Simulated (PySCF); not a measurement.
Molecule: C₃H₁₂OSi₂Te, SMILES C[Si](C)(C)[Te]O[SiH3], singlet. Atoms near the plane z = 0.0 Å, at the GFN2-xTB optimised geometry (x, y, z in Å): Te1 (-1.6, 1.7, 0.0), Si2 (-0.8, -0.7, 0.0), C4 (1.2, -0.7, 0.0), H9 (1.6, -0.3, 0.9), H10 (1.5, -0.1, -0.8), H11 (1.6, -1.7, -0.1).

Method: PBE0/def2-SVP, def2 effective core potentials past Kr (PySCF). The core electrons that the potentials of Te replace are not part of the density. Cells within 0.4 Å of a nucleus heavier than hydrogen are left out (blank, or x). The values are rescaled to run from 0 to 1.

```
|66655555444455555666666666666|
|66655544444444555566666666666|
|66655443333334455556666666666|
|66655432212233445556666666666|
|66655432100123445555666666666|
|66665432100012345555666666666|
|66666544541012344555666666666|
|66676667xx6112344555666666666|
|67777775xx9212344555666666666|
|67788886xx7222345555666666666|
|77788998775223345555666666666|
|67788898754223345556666666666|
|67778887643223345566666666666|
|67777776542122345666666666666|
|66777766532122456776666666666|
|66666665433444467876666666666|
|66666665545xx5678xxx555566666|
|66666665556xx6778xxx455556666|
|66666666666667788764455556666|
|66666666666777777754445556666|
|66666666666777777654445556666|
|66666666666777776655455556666|
|66666666666677666655555556666|
|66666666666666666665555566666|
|66666666666666666665555666666|
|66666666666666666666666666666|
|66666666666666666666666666666|
|66666666666666666666666666666|
|66666666666666666666666666666|
```
Scale: ten equal steps from 0.000 (start of '0') to 1.00 (end of '9'), in the order '0123456789'; x runs from -4.00 to 4.00, y from -4.00 (bottom) to 4.00 (top).

Which quantity is mapped?
A) Laplacian of the electron density
B) deformation density (molecule minus spherical neutral atoms)
C) log10 of the electron density
D) an orbital amplitude

D, an orbital amplitude. In full: LUMO amplitude (bohr^(-3/2)).
